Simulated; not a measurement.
# What CaSe2 (built on the sites of a database entry of BaO2) distorts into

Wanted: the energy along a soft mode of CaSe2 (built on the sites of a database entry of BaO2) and the structure at the end.

Program: an electronic-structure code. Level of theory: DFT PBE+D3(BJ), scalar-relativistic, plane waves, PAW. Results are calculated unless marked as measured.

This is a report of a sequence of runs, with most program output left out.

The structure was built from a prototype and need not be the compound's stable phase.

### Step 1. Starting point

The structure is tetragonal, space group I4/mmm (No. 139). The conventional cell has a = 3.904 Å, b = 3.904 Å, c = 9.908 Å, α = 90.00°, β = 90.00°, γ = 90.00°. Nearest to Ca lie 10 Se at 3.02 to 3.73 Å. Nearest to Se lie 1 Se at 2.46 Å and 5 Ca at 3.02 to 3.73 Å. Farther neighbours and most contacts between anions are not listed.

### Step 2. The dispersion

The cell comes from relaxations at this level that are not shown. Stability and thermal properties need the whole zone. Linear response on a 2×2×2 q mesh gives force constants as far as a supercell of that size would.

Input file input.yaml:

```yaml
crystal:
  lattice:
    - [-1.9521082189, 1.9521082189, 4.9542337987]
    - [1.9521082189, -1.9521082189, 4.9542337987]
    - [1.9521082189, 1.9521082189, -4.9542337987]
  atoms:
    - { symbol: Ca, position: [0.0, 0.0, 0.0] }
    - { symbol: Se, position: [0.3759413487, 0.3759413487, 0.0] }
    - { symbol: Se, position: [0.6240586513, 0.6240586513, 0.0] }
kpoints:
  mp_grid: { grid: [12, 12, 12] }
hamiltonian:
  xc: pbe
  dispersion: d3bj
scf:
  occupations: { method: gaussian, width: 0.01 }
output:
  eigenvalues: true
phonons:
  method: dfpt
  qmesh: [2, 2, 2]
  temperatures: { t_max: 1000, t_step: 50 }
  qpath:
    path:
      - [[0.0, 0.0, 0.0], [0.0, 0.0, 0.5], [0.25, 0.25, 0.25], [0.0, 0.5, 0.0], [0.0, 0.0, 0.0], [0.5, 0.5, -0.5], [0.28881457, 0.71118543, -0.28881457]]
      - [[-0.28881457, 0.28881457, 0.28881457], [0.0, 0.0, 0.0]]
      - [[0.0, 0.0, 0.5], [-0.07762914, 0.07762914, 0.5]]
      - [[0.5, 0.5, -0.07762914], [0.5, 0.5, -0.5]]
    npoints: 10
```

On the command line:

```sh
dft run input.yaml --threads 4 --pin off --max-ram 7168MiB --backend cpu --events-out ev --progress --plain --runs-dir out
```

Elapsed: 22 min, on 4 threads of Arm Neoverse N1, shared host; peak memory 4.7 GiB.

Numbers from this step:

```yaml
gap_on_the_k_mesh: 0.1676 eV
volume_per_atom: 25.17 Å³
sum_rule_residual_before_enforcement: 7.80e-5 eV/Å²
lowest_frequency_on_the_path: -58.30 cm⁻¹
point_group: 4/mmm
highest_frequency_on_the_path_or_at_a_solved_wavevector: 263.1 cm⁻¹
highest_optical_mode_at_the_zone_centre_no_lo_to_term: 249.3 cm⁻¹
lowest_optical_zone_centre_mode: -18.37 cm⁻¹
lowest_mode_on_the_q_mesh_acoustic_modes_at_gamma_apart: -58.3 cm⁻¹
```

Frequencies (cm⁻¹) solved at each irreducible wavevector; negative means imaginary. Frequencies by wavevector, by row:

| q in reciprocal lattice units | star | mode 1 | mode 2 | mode 3 | mode 4 | mode 5 | mode 6 | mode 7 | mode 8 | mode 9 |
| --- | --- | --- | --- | --- | --- | --- | --- | --- | --- | --- |
| 0 0 0 | 1 | -18.4 | -18.4 | 0 | 0 | 0 | 145.9 | 164.6 | 164.6 | 249.3 |
| 0 0 -0.5 | 2 | 56.8 | 86.8 | 89.3 | 98.9 | 100.6 | 107.8 | 190.4 | 192.9 | 240.9 |
| 0 -0.5 0 | 4 | -58.3 | 61.7 | 67.1 | 71.4 | 129.2 | 133.8 | 159.9 | 211.3 | 263.1 |
| -0.5 -0.5 -0.5 | 1 | -34.5 | -34.5 | 40.3 | 40.3 | 72.3 | 145.6 | 166.3 | 166.3 | 250.1 |

Interpolated from a 2×2×2 q mesh, rough between the solved points, with the LO-TO term (at Γ the limit along the path; where Γ stands inside the path, tables give the limit on arrival). The phonon branches at the labelled points (cm⁻¹):

```csv
point,branch 1,branch 2,branch 3,branch 4,branch 5,branch 6,branch 7,branch 8,branch 9
Γ,-18,-18,0,0,0,146,165,213,249
halfway,-30,63,73,74,105,128,190,192,251
X,57,87,89,99,101,108,190,193,241
halfway,58,85,86,98,104,108,191,193,241
P,59,83,83,98,107,107,192,192,241
halfway,59,66,73,83,108,125,179,202,250
N,-58,62,67,71,129,134,160,211,263
halfway,-46,-19,46,76,96,136,164,211,254
Γ,-18,-18,0,0,0,147,165,208,249
halfway,-47,-47,46,46,51,159,166,166,250
M,-34,-34,40,40,72,146,166,166,250
halfway,-9,33,62,72,78,135,163,190,251
S,-54,63,65,76,123,135,160,209,260
jump to S0,-54,63,65,76,123,135,160,209,260
halfway,-49,-28,48,82,106,136,163,214,257
Γ,-18,-18,0,0,0,146,165,213,249
jump to X,57,87,89,99,101,108,190,193,241
halfway,58,86,91,93,105,107,190,193,241
R,59,85,86,94,104,109,189,194,242
jump to G′,59,85,86,94,104,109,189,194,242
halfway,49,56,68,74,89,126,178,188,250
M,-34,-34,40,40,72,146,166,166,250
```

Symmetry leaves 4 wavevectors to solve. The lowest mode among them, the acoustic zeros apart, lies at q = (0, -0.5, 0) and is imaginary, 58.3i cm⁻¹, so the energy falls along it.

### Step 3. The mode frozen in, largest atomic shift 0 Å

The mode followed lies at q = (-0.5, -0.5, -0.5) with frequency 34.5i cm⁻¹ and is 2-fold degenerate, one of the unstable modes though not the softest. At small amplitude the distorted cell has space group no. 63 by a symmetry search on the positions. The undistorted cell that holds it gives the zero of energy on the same k mesh.

System of this step: CaSe2 (built on the sites of a database entry of BaO2). The structure is tetragonal, space group I4/mmm (No. 139). Conventional cell: a = 3.904 Å, b = 3.904 Å, c = 9.908 Å, α = 90.00°, β = 90.00°, γ = 90.00°. Nearest to Ca lie 10 Se at 3.02 to 3.73 Å. Se has 1 Se at 2.46 Å and 5 Ca at 3.02 to 3.73 Å nearest. Farther neighbours and most contacts between anions are not listed.

Input file input.yaml:

```yaml
crystal:
  lattice:
    - [0.0, -3.9042164378, 0.0]
    - [-3.9042164378, 0.0, 0.0]
    - [0.0, 0.0, -9.9084675973]
  atoms:
    - { symbol: Ca, position: [0.5, 0.5, 0.5] }
    - { symbol: Ca, position: [0.0, 0.0, 0.0] }
    - { symbol: Se, position: [0.5, 0.5, 0.1240586513] }
    - { symbol: Se, position: [1.0, 1.0, 0.6240586513] }
    - { symbol: Se, position: [0.0, 0.0, 0.3759413487] }
    - { symbol: Se, position: [0.5, 0.5, 0.8759413487] }
kpoints:
  mp_grid: { grid: [8, 8, 4] }
hamiltonian:
  xc: pbe
  dispersion: d3bj
scf:
  occupations: { method: gaussian, width: 0.01 }
output:
  forces: true
  stress: true
  eigenvalues: true
```

It took 9.8 s on 4 threads; peak memory 0.61 GiB; 38 s of CPU time.

Numbers from this step:

| Item | Value |
| --- | --- |
| pressure | 0.002482 GPa |
| gap on the k-mesh | 0.1642 eV |
| energy from the undistorted cell | 0 meV/atom |

The run ends at a pressure of 0.00 GPa, with forces up to 0.0028 eV/Å.

### Step 4. The mode frozen in, largest atomic shift 0.6 Å

The atoms are moved along the unstable eigenvector, the largest shift by 0.6 Å, with the cell fixed.

input.yaml, the sections that differ from step 3:

```yaml
crystal:
  lattice:
    - [0.0, -3.9042164378, 0.0]
    - [-3.9042164378, 0.0, 0.0]
    - [0.0, 0.0, -9.9084675973]
  atoms:
    - { symbol: Ca, position: [0.3992649656, 0.3992649656, 0.5] }
    - { symbol: Ca, position: [0.1007350344, 0.1007350344, 0.0] }
    - { symbol: Se, position: [0.6086681734, 0.6086681734, 0.1240586513] }
    - { symbol: Se, position: [0.8913318266, 0.8913318266, 0.6240586513] }
    - { symbol: Se, position: [-0.1086681734, -0.1086681734, 0.3759413487] }
    - { symbol: Se, position: [0.6086681734, 0.6086681734, 0.8759413487] }
# kpoints, hamiltonian, scf, output: as in step 3
```

Elapsed: 14 s, on 4 threads; peak memory 0.68 GiB; 53 s of CPU time.

This step gave:

| Property | Result |
| --- | --- |
| pressure | 0.7694 GPa |
| gap on the k-mesh | 0.4157 eV |
| energy from the undistorted cell | -21.42 meV/atom |

The energy, extrapolated to zero smearing, is -21.42 meV/atom against the undistorted cell.

The run ends at a pressure of 0.77 GPa, with forces up to 0.35 eV/Å.

### Step 5. Energy along the mode, all amplitudes (two of the runs are shown above)

An imaginary frequency means negative curvature, so the energy should fall and then rise again as anharmonic terms take over.

Numbers from this step:

| Quantity | Value |
| --- | --- |
| depth at the lowest point sampled | 21.42 meV/atom |
| largest atomic shift at that point | 0.6 Å |

Energy from the parent against largest atomic shift:

| largest atomic shift (Å) | energy from the parent (meV/atom) |
| --- | --- |
| 0.000 | 0 |
| 0.040 | -0.226 |
| 0.080 | -0.896 |
| 0.140 | -2.69 |
| 0.220 | -6.33 |
| 0.320 | -12.1 |
| 0.450 | -19.3 |
| 0.600 | -21.4 |

Displacement at unit largest shift by atom:

```csv
atom,x (Å),y (Å),z (Å),size
Ca1,0.655,0.655,0.000,0.926
Ca2,-0.655,-0.655,0.000,0.926
Se3,-0.707,-0.707,0.000,1.000
Se4,0.707,0.707,0.000,1.000
Se5,0.707,0.707,0.000,1.000
Se6,-0.707,-0.707,0.000,1.000
```

The lowest of the steps tried is the last one, at 0.6 Å, 21.4 meV/atom below the parent; the bottom of the well need not coincide with a step.

### Step 6. Relaxing from the distorted cell

Starting from the lowest point found, all atoms and the cell are let go, so that strain and other modes of the same symmetry can join in.

input.yaml: that of step 4 with these lines changed.

```diff
@@ -23 +23,6 @@
   eigenvalues: true
+relax:
+  adjacent_minimum: "off"
+  f_tol: 0.002
+  max_steps: 120
+  cell: { stress_tol: 0.03 }
```

Wall time 100 s (4 threads); peak memory 0.71 GiB.

Relaxation path:

```
step  energy less that of the first step (eV)  largest force component (eV/Å)  pressure (GPa)  volume (Å³)
   1                                   0.0000                          0.3436            0.77       151.03
   2                                  -0.0160                          0.0457           -0.23       150.20
   3                                  -0.0216                          0.0329            0.01       150.38
   4                                  -0.0220                          0.0198            0.05       150.30
   5                                  -0.0221                          0.0023            0.00       150.39
   6                                  -0.0221                          0.0000            0.00       150.36
  7*                                  -0.0221                          0.0000            0.00       150.36
```

Relaxation steps marked * repeat the geometry before them on a plane-wave basis chosen anew for their cell, so energy and pressure can jump there.

Forces are held to the 8 operations that the run works with; a distortion that breaks them can't arise in this run.

```csv
"conventional cell, symmetrised",before,after,change
a (Å),5.521,5.500,-0.4 %
b (Å),5.521,5.560,+0.7 %
c (Å),9.908,9.834,-0.8 %
volume (Å³/atom),25.17,25.06,-0.4 %
```

The atoms that moved most (Å, as changes of fractional coordinates times the final cell):

```csv
atom,dx,dy,dz,length
Se5,-0.022,-0.022,0.031,0.044
Se4,-0.022,-0.022,-0.031,0.044
Se3,0.022,0.022,-0.031,0.044
Se6,0.022,0.022,0.031,0.044
Ca2,0.007,0.007,0.000,0.010
Ca1,-0.007,-0.007,0.000,0.010
```

The relaxed structure:

```xyz
6
Lattice="-0.0213 -3.9103 0.0000 -3.9103 -0.0213 0.0000 0.0000 0.0000 -9.8338" Properties=species:S:1:pos:R:3 pbc="T T T"
Ca   -1.5769   -1.5769   -4.9169
Ca   -0.3889   -0.3889    0.0000
Se   -2.3712   -2.3712   -1.2512
Se   -3.5262   -3.5262   -6.1682
Se    0.4054    0.4054   -3.6657
Se   -2.3712   -2.3712   -8.5826
```

This step gave:

```
pressure          : 0.001610 GPa
gap on the k-mesh : 0.3735 eV
volume per atom   : 25.06 Å³
```

The distorted start has space group Cmcm; the relaxation ends in Cmcm.

### Step 7. The new phase in its own primitive cell

The relaxed structure is symmetrised, reduced to its primitive cell and relaxed tightly, as its phonons need.

Input file input.yaml:

```yaml
crystal:
  lattice:
    - [2.7499508565, -2.780049316, 0.0]
    - [2.7499508565, 2.780049316, 0.0]
    - [0.0, 0.0, 9.8338282706]
  atoms:
    - { symbol: Ca, position: [0.6510942263, 0.3489057737, 0.75] }
    - { symbol: Ca, position: [0.3489057737, 0.6510942263, 0.25] }
    - { symbol: Se, position: [0.8531046669, 0.1468953331, 0.1227608105] }
    - { symbol: Se, position: [0.1468953331, 0.8531046669, 0.6227608105] }
    - { symbol: Se, position: [0.1468953331, 0.8531046669, 0.8772391895] }
    - { symbol: Se, position: [0.8531046669, 0.1468953331, 0.3772391895] }
kpoints:
  mp_grid: { grid: [8, 8, 4] }
hamiltonian:
  xc: pbe
  dispersion: d3bj
scf:
  occupations: { method: fixed }
output:
  forces: true
  stress: true
  eigenvalues: true
relax:
  adjacent_minimum: "off"
  f_tol: 0.001
  max_steps: 60
  cell: { stress_tol: 0.01 }
```

The job ended after 29 s (4 threads; peak memory 0.7 GiB; 1.9 min of CPU time).

Little changed from the start: no atom moved by 0.005 Å and no cell edge by 0.1 %.

Numbers from this step:

```
pressure           : 0.001611 GPa
direct gap on mesh : 0.8770 eV
```

The largest force component left is 0.065 meV/Å and the pressure is 0.002 GPa, within the tolerances set. The cell now holds 25.06 Å³/atom.

### Step 8. Results

```
unstable mode of the parent                                                      : q = (-0.5, -0.5, -0.5), 34i cm⁻¹
depth at the lowest point sampled                                                : 21.4 meV/atom
largest atomic shift at that point                                               : 0.6 Å
space group reached (within 0.01 Å)                                              : Cmcm
energy gained over the parent (first relaxation, on the mesh of the frozen mode) : 25.1 meV/atom
volume per atom, phase reached                                                   : 25.1 Å³
gap on the k-mesh, phase reached                                                 : 0.373 eV
```

What this shows: Along this mode the structure falls into Cmcm, 25.1 meV/atom below the parent. At the parent's cell the well is 21.42 meV/atom deep on the steps tried, with its lowest point at a shift of 0.6 Å. That is the last step tried, so the steps alone don't bracket the bottom of the well. Relaxing atoms and cell changes the gain by +3.68 meV/atom against the lowest step (energies at zero smearing). The modes of the phase reached were not computed on this path. Of the 3 patterns followed to their end from this parent, this one ends 80.7 meV/atom above the lowest, C2/c. Each path keeps the symmetry of its pattern, so a lower phase may lie along a pattern not tried. The q mesh stands for a supercell only 7.8 Å across, so branches between the solved wavevectors are rough. The program warns that the interpolation holds no quadrupole term, so branches close to Γ can be off in this crystal. In the phonons the program treats the change of the C6 weights of the dispersion term with coordination only in part. The starting cell was built on a prototype and not taken from a measurement, so the phase need not exist.

[Logs are printed without paths, hosts, clocks, repeated set-up lines and the standing remarks that a program may print on its own settings, such as how far it seeks lower states.]

[Hosts, paths, dates, database ids (printed as entryN), source tags and the programs' standing remarks are cut or masked in the printed files.]
